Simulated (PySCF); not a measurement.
Gas-phase reaction: 3 SiO + 6 H₂O → (H₂SiO)₃ + 3 H₂O₂

Method: PySCF energies (xtb for GFN2) plus ideal-gas RRHO corrections (1 bar). S°(298 K) at PBE0/def2-TZVP differs from the NASA 1993 table for H₂O₂ (-8 J/mol/K); whether the harmonic model or the table's entry is off was not settled. † marks an energy on the PBE0/def2-TZVP geometry and frequencies; other levels use their own. CCSD(T) freezes the core. 6-31G* has spherical d functions here. All species are closed-shell singlets. B3LYP is the form with VWN-RPA correlation. No R ln 2 is added for the mirror-image form of H₂O₂. (H₂SiO)₃: computed as isolated molecules; such fragments, hydroxides, amides, oligomers or adducts are transient or little studied in the gas. CCSD(T) isn't extrapolated to the basis-set limit. The harmonic model lacks anharmonicity and excited electronic states, which grow with temperature; levels with a mode under 35 cm⁻¹ are left out. Internal rotation in H₂O₂ is treated as a harmonic vibration of one conformer, which makes the entropy rough. Soft modes under 120 cm⁻¹ make the harmonic entropy rough for (H₂SiO)₃. Warning, large T1 diagnostic: SiO (CCSD(T)/def2-SVP†). Warning, point group unlike the PBE0 one: H₂O₂ (GFN2-xTB).

```
level               ΔE electronic, kJ  ΔH°(298 K), kJ  ΔS°(298 K), J/K  ΔG°(1400 K), kJ
------------------  -----------------  --------------  ---------------  ---------------
B3LYP/6-31G*                      -18             -16             -728              979
B3LYP/def2-TZVP†                  106             106             -735             1112
CCSD(T)/def2-SVP†                 122             122             -735             1127
GFN2-xTB                         -250            -253             -720              718
HF/6-31G*                         -40             -33             -743              992
HF/def2-TZVP†                      25              25             -735             1030
PBE/def2-TZVP†                     90              90             -735             1096
PBE0/def2-SVP†                    -32             -32             -735              973
r2SCAN/def2-TZVP†                  -3              -3             -735             1003
ωB97M-V/def2-TZVP†                 69              69             -735             1075
ωB97X-V/def2-TZVP†                -19             -19             -735              986
```
ΔH° is lowest at GFN2-xTB and highest at CCSD(T)/def2-SVP†. No reference value is set beside these.
